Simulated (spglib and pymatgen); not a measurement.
**YbSi3: a form to analyse**

A powder of YbSi₃ is tetragonal.

Simulated powder pattern, Cu Kα, λ = 1.54184 Å (kinematic, ideal powder, no thermal factors, no anomalous dispersion; the 18 strongest lines at most, above 1 %, up to 2θ = 90°):

| 2θ (°) | I/Imax (%) |
|---|---|
| 14.66 | 22 |
| 15.67 | 47 |
| 24.91 | 81 |
| 26.74 | 32 |
| 29.56 | 100 |
| 35.51 | 58 |
| 36.41 | 63 |
| 36.86 | 70 |
| 38.61 | 33 |
| 39.03 | 54 |
| 40.69 | 21 |
| 51.10 | 19 |
| 51.77 | 48 |
| 53.79 | 18 |
| 57.66 | 23 |
| 60.15 | 33 |
| 64.36 | 56 |
| 75.72 | 28 |

Q: Assign Miller indices and find the cell.

A: Centring I, a = b = 7.150 Å, c = 11.307 Å, α = β = γ = 90.00°. Lines: 14.66° (101), 15.67° (002), 24.91° (200), 26.74° (103), 29.56° (202), 35.51° (220), 36.41° (114), 36.86° (213), 38.61° (301), 39.03° (222), 40.69° (204), 51.10° (400), 51.77° (116)+(314), 53.79° (402), 57.66° (420), 60.15° (422), 64.36° (316)+(334), 75.72° (514)+(336). The structure behind the pattern has space group I4/mmm (No. 139); the lines alone need not fix it.

The structure is the DFT-relaxed one (GGA, GGA+U or r2SCAN) of Materials Project entry mp-1189414. Analysis: spglib and pymatgen, 0.01 Å.
